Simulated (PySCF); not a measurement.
C2N2, charge +2, singlet, at a GFN2-xTB geometry of the parent state (a state made from the parent by changing its charge); PBE0/STO-3G (PySCF).

The PySCF input:
```python
from pyscf import gto, scf, dft

mol = gto.M(
    atom='''
N    -0.000000   -0.000000   -1.835109
C    -0.000000   -0.000000   -0.689099
C     0.000000    0.000000    0.689099
N     0.000000    0.000000    1.835109
''',
    basis='sto-3g',
    charge=2,
    spin=0,
    verbose=4,
)

mf = dft.RKS(mol)
mf.xc = 'pbe0'
mf.kernel()
```

What the program printed (banner, timings and long lists left out):

```
PySCF version 2.14.0

[INPUT] verbose = 4
[INPUT] num. atoms = 4
[INPUT] num. electrons = 24
[INPUT] charge = 2
[INPUT] spin (= nelec alpha-beta = 2S) = 0
[INPUT] symmetry False subgroup None
[INPUT] Mole.unit = angstrom
[INPUT] Symbol           X                Y                Z      unit          X                Y                Z       unit  Magmom
[INPUT]  1 N      0.000000000000   0.000000000000  -1.835109000000 AA    0.000000000000   0.000000000000  -3.467853418724 Bohr   0.0
[INPUT]  2 C      0.000000000000   0.000000000000  -0.689099000000 AA    0.000000000000   0.000000000000  -1.302208382712 Bohr   0.0
[INPUT]  3 C      0.000000000000   0.000000000000   0.689099000000 AA    0.000000000000   0.000000000000   1.302208382712 Bohr   0.0
[INPUT]  4 N      0.000000000000   0.000000000000   1.835109000000 AA    0.000000000000   0.000000000000   3.467853418724 Bohr   0.0

nuclear repulsion = 77.2849163188434
number of shells = 12
number of NR pGTOs = 60
number of NR cGTOs = 20
basis = sto-3g
ecp = {}

******** <class 'pyscf.dft.rks.RKS'> ********
method = RKS
initial guess = minao
damping factor = 0
level_shift factor = 0
DIIS = <class 'pyscf.scf.diis.CDIIS'>
diis_start_cycle = 1
diis_space = 8
diis_damp = 0
SCF conv_tol = 1e-09
SCF conv_tol_grad = None
SCF max_cycles = 50
direct_scf = True
direct_scf_tol = 1e-13
XC library pyscf.dft.libxc version 7.1.2
    S. Lehtola, C. Steigemann, M. J. T. Oliveira, and M. A. L. Marques,  SoftwareX 7, 1–5 (2018)
XC functionals = pbe0
    C. Adamo and V. Barone,  J. Chem. Phys. 110, 6158 (1999)
    M. Ernzerhof and G. E. Scuseria,  J. Chem. Phys. 110, 5029 (1999)
radial grids:
    Treutler-Ahlrichs [JCP 102, 346 (1995); DOI:10.1063/1.469408] (M4) radial grids

becke partition: Becke, JCP 88, 2547 (1988); DOI:10.1063/1.454033
pruning grids: <function nwchem_prune>
grids dens level: 3
symmetrized grids: False
atomic radii adjust function: <function treutler_atomic_radii_adjust>
small_rho_cutoff = 0
Set gradient conv threshold to 3.16228e-05
Initial guess from minao.
tot grids = 56040
init E= -183.826428874015

WARN: HOMO -0.320930229078465 == LUMO -0.320930229078464

cycle= 1 E= -181.645855478198  delta_E= 2.18  |g|= 0.482  |ddm|= 3.63
  HOMO = -0.993597452016802  LUMO = -0.977051055281322  gap/eV = 0.45025
cycle= 2 E= -180.952988691481  delta_E= 0.693  |g|= 1.63  |ddm|=  3.3
  HOMO = -1.02926139526269  LUMO = -0.993229767032165  gap/eV = 0.98047
cycle= 3 E= -181.72353165862  delta_E= -0.771  |g|= 0.0333  |ddm|=  3.2
  HOMO = -1.04180677884218  LUMO = -0.982600235504946  gap/eV = 1.61109
cycle= 4 E= -181.723895542176  delta_E= -0.000364  |g|= 0.00667  |ddm|= 0.0825
  HOMO = -1.04174409839121  LUMO = -0.981750336426004  gap/eV = 1.63251
cycle= 5 E= -181.723908513662  delta_E= -1.3e-05  |g|= 0.000714  |ddm|= 0.00983
  HOMO = -1.04172206366562  LUMO = -0.981722098951817  gap/eV = 1.63268
cycle= 6 E= -181.723908704777  delta_E= -1.91e-07  |g|= 3.25e-05  |ddm|= 0.00144
  HOMO = -1.04171903711643  LUMO = -0.981720791844144  gap/eV = 1.63264
cycle= 7 E= -181.723908705465  delta_E= -6.88e-10  |g|= 3.13e-06  |ddm|= 7e-05
  HOMO = -1.04171968120692  LUMO = -0.981720669303705  gap/eV = 1.63266
Extra cycle  E= -181.723908705467  delta_E= -2.27e-12  |g|= 4.26e-06  |ddm|= 9.33e-06
converged SCF energy = -181.723908705467
```
